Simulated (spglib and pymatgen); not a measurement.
Simulated powder pattern, Cu Kα, λ = 1.54184 Å (kinematic, ideal powder, no thermal factors, no anomalous dispersion; the 14 strongest lines at most, above 1 %, up to 2θ = 90°):

```json
[
 {"2θ (°)": "23.47", "I/Imax (%)": "7.9"},
 {"2θ (°)": "30.94", "I/Imax (%)": "26"},
 {"2θ (°)": "34.46", "I/Imax (%)": "100"},
 {"2θ (°)": "35.77", "I/Imax (%)": "79"},
 {"2θ (°)": "44.32", "I/Imax (%)": "59"},
 {"2θ (°)": "47.76", "I/Imax (%)": "7.7"},
 {"2θ (°)": "50.28", "I/Imax (%)": "21"},
 {"2θ (°)": "57.32", "I/Imax (%)": "46"},
 {"2θ (°)": "63.87", "I/Imax (%)": "24"},
 {"2θ (°)": "64.48", "I/Imax (%)": "19"},
 {"2θ (°)": "69.24", "I/Imax (%)": "16"},
 {"2θ (°)": "75.04", "I/Imax (%)": "5.4"},
 {"2θ (°)": "75.20", "I/Imax (%)": "10"},
 {"2θ (°)": "75.98", "I/Imax (%)": "16"}
]
```

Question: Which structure gives this pattern?
A. Eu(NiGe)2, I4/mmm (No. 139), a = b = 4.1063 Å, c = 10.0493 Å, α = β = γ = 90.00°
B. Eu(SiNi)2, I4/mmm (No. 139), a = b = 4.0115 Å, c = 9.7245 Å, α = β = γ = 90.00°
C. Eu(NiAs)2, I4/mmm (No. 139), a = b = 4.0874 Å, c = 10.1268 Å, α = β = γ = 90.00°
D. EuSi3Ni, I4mm (No. 107), a = b = 4.1294 Å, c = 9.5754 Å, α = β = γ = 90.00°

Answer: C, Eu(NiAs)2, I4/mmm (No. 139), a = b = 4.0874 Å, c = 10.1268 Å, α = β = γ = 90.00°

Other candidates: Eu(NiGe)2, DFT-relaxed, Materials Project mp-3333; EuSi3Ni, DFT-relaxed, Materials Project mp-1225162; Eu(SiNi)2, DFT-relaxed, Materials Project mp-4768.

Coordinates from mp-6992 of the Materials Project (computed, not measured). Worked out with spglib and pymatgen to 0.01 Å.
